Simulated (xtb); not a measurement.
C₂H₃BO₃, SMILES O=C1COB1O. All values are semi-empirical tight-binding results from xtb (GFN2-xTB unless named), good for trends rather than for accurate numbers. Geometry optimised at GFN2-xTB. This is a generated structure with no PubChem entry under its InChIKey; it may be hypothetical. The values are those of a single conformer.

Optimised geometry:

```xyz
9

O     -1.2905    -1.6240     0.0000
C     -0.4244    -0.7914     0.0000
C      1.1045    -0.9213     0.0000
O      1.2749     0.5080     0.0000
B     -0.0719     0.7913     0.0000
O     -0.6338     1.9943     0.0000
H      1.5317    -1.3750     0.8959
H      1.5317    -1.3750    -0.8959
H     -1.5893     2.0433     0.0000
```

```yaml
point_group_as_xtb_finds_it: Cs
orbital_gap: 2.62 eV
dipole_moment: 0.94 D
zero_point_energy: 35.7 kcal/mol
G − E(el) at 298.15 K (modified RRHO): 17.4 kcal/mol
static polarisability (D4 model): 45.1 bohr³
solvation energy, GFN2-xTB/ALPB(water): -6.9 kcal/mol
solvation energy, GFN2-xTB/ALPB(acetone): -10.0 kcal/mol
```

Computed IR lines (harmonic; lines under 4 % of the strongest left out, lines within 3 cm⁻¹ merged):
ν (cm⁻¹): 139 (w), 244 (w), 254 (w), 534 (m), 565 (m), 703 (w), 887 (s), 947 (m), 1028 (m), 1128 (s), 1209 (w), 1399 (vs), 1427 (s), 1840 (vs), 2956 (w), 2964 (w), 3624 (m) (against the strongest line: vs over 80 %, s over 45 %, m over 15 %, w over 4 %, vw less)

Computed atomic charges and the Wiberg bond orders between heavy atoms:
charges (e) O1 -0.31, C2 0.13, C3 0.03, O4 -0.34, B5 0.43, O6 -0.41, H7 0.07, H8 0.07, H9 0.33. Bond orders O1–C2 1.94, C2–C3 0.96, C3–O4 0.96, C2–B5 0.87, O4–B5 1.16, B5–O6 1.27.
